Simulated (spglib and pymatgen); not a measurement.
# YbIn₅Rh: a form to analyse

A powder of YbIn5Rh is tetragonal.

Simulated powder pattern, Ag Kα, λ = 0.560885 Å (kinematic, ideal powder, no thermal factors, no anomalous dispersion; the 18 strongest lines at most, above 1 %, up to 2θ = 30°):

| 2θ (°) | I/Imax (%) |
|---|---|
| 6.86 | 9.9 |
| 10.60 | 29 |
| 10.94 | 6.8 |
| 12.79 | 14 |
| 12.93 | 100 |
| 13.75 | 53 |
| 17.08 | 5.8 |
| 17.60 | 4.0 |
| 18.82 | 19 |
| 19.49 | 20 |
| 21.99 | 11 |
| 22.23 | 8.1 |
| 23.38 | 9.9 |
| 23.45 | 36 |
| 23.54 | 13 |
| 26.02 | 6.5 |
| 27.69 | 6.6 |
| 29.29 | 4.4 |

Q: Assign Miller indices and find the cell.

A: Centring P, a = 4.6871 Å, b = 4.6871 Å, c = 7.5550 Å, α = 90.00°, β = 90.00°, γ = 90.00°. Lines: 6.86° (100), 10.60° (111), 10.94° (102), 12.79° (003), 12.93° (112), 13.75° (200), 17.08° (004), 17.60° (212), 18.82° (203), 19.49° (220), 21.99° (204), 22.23° (311), 23.38° (223), 23.45° (312), 23.54° (115), 26.02° (224), 27.69° (400), 29.29° (206). The structure behind the pattern has space group P4/mmm (No. 123); the lines alone need not fix it.

The structure is the DFT-relaxed one (GGA, GGA+U or r2SCAN) of Materials Project entry mp-11100. (spglib and pymatgen; tolerance 0.01 Å.)
